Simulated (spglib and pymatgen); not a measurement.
Space group P4/nmm, origin choice 1 (No. 129); a = 4.3920 Å, b = 4.3920 Å, c = 9.7876 Å, α = 90.00°, β = 90.00°, γ = 90.00°

```csv
atom,site,symmetry,x,y,z
Nd,2c,4mm,0.5000,0.0000,0.2578
Ni,2b,-4m2,0.5000,0.5000,0.5000
Sb,2a,-4m2,0.0000,0.0000,0.0000
Sb,2c,4mm,0.0000,0.5000,0.3711
```

In the conventional cell, repeated periodically, the Ni atom at (0.5000, 0.5000, 0.5000) of the first cell is replaced by Sc; no atom relaxes.

### Question
Which space group has the crystal after this change?

### Answer
Tetragonal, point group -42m (order 8, from 16), Pearson symbol tP8. Geometry alone; nothing is said of energy. Sites in one of the equivalent settings:

Space group P-4m2 (No. 115); a = 4.3920 Å, b = 4.3920 Å, c = 9.7876 Å, α = 90.00°, β = 90.00°, γ = 90.00°

| atom | site | symmetry | x | y | z |
|---|---|---|---|---|---|
| Nd | 2g | 2mm. | 0.5000 | 0.0000 | 0.2578 |
| Sc | 1c | -4m2 | 0.5000 | 0.5000 | 0.5000 |
| Ni | 1d | -4m2 | 0.0000 | 0.0000 | 0.5000 |
| Sb | 1b | -4m2 | 0.5000 | 0.5000 | 0.0000 |
| Sb | 1a | -4m2 | 0.0000 | 0.0000 | 0.0000 |
| Sb | 2g | 2mm. | 0.0000 | 0.5000 | 0.3711 |

Coordinates from mp-1078507 of the Materials Project (computed, not measured). Worked out with spglib and pymatgen to 0.01 Å.
